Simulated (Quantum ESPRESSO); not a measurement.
# K$_{2}$RbAsF$_{6}$: field gradients at the nuclei

```yaml
crystal:
  lattice:
    - [0.00000, 4.70641, 4.70641]
    - [4.70641, 0.00000, 4.70641]
    - [4.70641, 4.70641, 0.00000]
  atoms:
    - { symbol: K, position: [0.75000, 0.75000, 0.75000] }
    - { symbol: K, position: [0.25000, 0.25000, 0.25000] }
    - { symbol: Rb, position: [0.50000, 0.50000, 0.50000] }
    - { symbol: As, position: [0.00000, 0.00000, 0.00000] }
    - { symbol: F, position: [0.78046, 0.21954, 0.21954] }
    - { symbol: F, position: [0.21954, 0.78046, 0.78046] }
    - { symbol: F, position: [0.21954, 0.78046, 0.21954] }
    - { symbol: F, position: [0.78046, 0.21954, 0.78046] }
    - { symbol: F, position: [0.21954, 0.21954, 0.78046] }
    - { symbol: F, position: [0.78046, 0.78046, 0.21954] }
```
The geometry is a computed Materials Project entry, not a measured one. It is K2RbAsF6 in Fm-3m; whether this form has been observed was not checked. Stability against distortions was not tested.

Convention: |Vzz| is the largest principal value, η_Q = (Vxx − Vyy)/Vzz, |C_Q| = |eQVzz/h|. Cores are frozen. Against all-electron runs on small test molecules, this scheme's |Vzz| missed by −6 to +4 % (−29 % in KF) on F.

Quadrupole moments taken as inputs (sizes, barn, from the tables of PySCF and pymatgen): ³⁹K 0.0585, ⁸⁵Rb 0.276, ⁷⁵As 0.314.

### Question
What do the calculations give at each independent site (field gradients by the PAW reconstruction of the field gradient on a scalar-relativistic PBE ground state (a modified build of Quantum ESPRESSO, JTH datasets), 22.5 Ha, k-mesh 4×4×4 through Γ)?

### Answer
```json
[
 {"site": "K (atoms 1, 2)", "site symmetry": "-43m", "Vzz (a.u.)": "0", "η_Q": "–", "∣C_Q∣ (MHz)": "0 (³⁹K)"},
 {"site": "Rb (atom 3)", "site symmetry": "m-3m", "Vzz (a.u.)": "0", "η_Q": "–", "∣C_Q∣ (MHz)": "0 (⁸⁵Rb)"},
 {"site": "As (atom 4)", "site symmetry": "m-3m", "Vzz (a.u.)": "0", "η_Q": "–", "∣C_Q∣ (MHz)": "0 (⁷⁵As)"},
 {"site": "F (atoms 5, 6, 7, 8, 9, 10)", "site symmetry": "4mm", "Vzz (a.u.)": "0.654", "η_Q": "0.00", "∣C_Q∣ (MHz)": "–"}
]
```
